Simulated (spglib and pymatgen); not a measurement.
Space group C2/c (No. 15); a = 21.501 Å, b = 6.686 Å, c = 6.917 Å, α = 90.00°, β = 107.11°, γ = 90.00°

```tsv
atom	site	symmetry	x	y	z
Nd	8f	1	0.3682	0.1456	0.3687
S	4e	2	0.0000	0.6670	0.2500
S	8f	1	0.1836	0.1831	0.1794
O	8f	1	0.4443	0.0362	0.1435
O	8f	1	0.1477	0.0034	0.6262
O	8f	1	0.0234	0.2139	0.6087
O	8f	1	0.1525	0.3099	0.3038
O	8f	1	0.2511	0.1465	0.2906
O	8f	1	0.3225	0.1949	0.0034
```

Primitive lattice vectors (Å):
```
10.7507  -3.3431   0.0000
10.7507   3.3431   0.0000
-2.0349   0.0000   6.6111
```

**Question.** Compute the reciprocal basis b1, b2, b3 (a_i·b_j = 2π δ_ij).

**Answer.** rows in 1/Å:
```
 0.2922  -0.9397   0.0899
 0.2922   0.9397   0.0899
 0.0000   0.0000   0.9504
```

Zone volume 0.5220 Å⁻³.

**Question.** How many irreducible k-points remain of a Γ-centred 6×6×6 mesh, with time reversal?

**Answer.** 68 of 216.

Structure: Materials Project mp-29265, relaxed with DFT. Analysis: spglib and pymatgen, 0.01 Å.
